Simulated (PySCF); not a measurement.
disilanyl(trifluoro)silane (F₃H₅Si₃), SMILES F[Si](F)(F)[SiH2][SiH3]. Atoms are numbered in the order given.

```xyz
11

Si    -2.6363     0.2092     0.3533
Si    -0.7792    -1.1841     0.0188
Si     1.1096     0.1532    -0.1321
F      0.9803     1.1946    -1.3514
F      2.4774    -0.6603    -0.3569
F      1.3014     1.0285     1.2039
H     -2.4384     0.9834     1.6145
H     -2.7479     1.1507    -0.8000
H     -3.8775    -0.6147     0.4553
H     -0.5870    -2.1240     1.1642
H     -0.8978    -1.9580    -1.2538
```
Charge 0, spin multiplicity 1.

Geometry: PBE0-D3(BJ)/def2-SVP. One conformer was computed; it need not be the lowest.

Vertical ionisation energy (IE) and electron affinity (EA) in eV. Rows of orbital energies are one-electron estimates. Where ΔSCF, EOM or ADC give a negative EA the extra electron is unbound and the value depends on the basis.

```csv
level,IE,EA
"−ε(HOMO), −ε(LUMO), HF/def2-TZVP (PySCF)",11.41,-2.50
"−ε(HOMO), −ε(LUMO), PBE/def2-TZVP (PySCF)",?,?
```

Task: What belongs in the gaps? (An estimate is asked for; the answer gives what the named calculation found.)

Result: 
- −ε(HOMO), −ε(LUMO), PBE/def2-TZVP (PySCF), IE: 7.61
- −ε(HOMO), −ε(LUMO), PBE/def2-TZVP (PySCF), EA: 1.56
